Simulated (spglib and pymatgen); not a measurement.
Simulated powder pattern, Co Kα, λ = 1.79026 Å (kinematic, ideal powder, no thermal factors, no anomalous dispersion; the 14 strongest lines at most, above 1 %, up to 2θ = 90°):

| 2θ (°) | I/Imax (%) |
|---|---|
| 14.22 | 17 |
| 28.67 | 14 |
| 39.08 | 20 |
| 39.77 | 16 |
| 41.79 | 6.6 |
| 43.60 | 22 |
| 44.98 | 100 |
| 59.97 | 16 |
| 66.37 | 5.6 |
| 70.80 | 18 |
| 78.10 | 4.7 |
| 81.04 | 17 |
| 86.96 | 18 |
| 87.93 | 14 |

Task: To which candidate does the pattern belong?
A) Ti4CN3, R-3m, hexagonal axes (No. 166), a = b = 3.0130 Å, c = 29.5694 Å, α = β = 90.00°, γ = 120.00°
B) Ti2CdC, P6₃/mmc (No. 194), a = b = 3.0904 Å, c = 14.4633 Å, α = β = 90.00°, γ = 120.00°
C) Ti2HC, R-3m, hexagonal axes (No. 166), a = b = 3.0966 Å, c = 14.3846 Å, α = β = 90.00°, γ = 120.00°
D) Ti4C3N, R-3m, hexagonal axes (No. 166), a = b = 3.0469 Å, c = 29.8554 Å, α = β = 90.00°, γ = 120.00°

Result: B, Ti2CdC, P6₃/mmc (No. 194), a = b = 3.0904 Å, c = 14.4633 Å, α = β = 90.00°, γ = 120.00°

Other candidates: Ti4CN3, DFT-relaxed, Materials Project mp-1217107; Ti4C3N, DFT-relaxed, Materials Project mp-1217103; Ti2HC, DFT-relaxed, Materials Project mp-1217074.

Structure: Materials Project mp-9961, relaxed with DFT. Analysis: spglib and pymatgen, 0.01 Å.
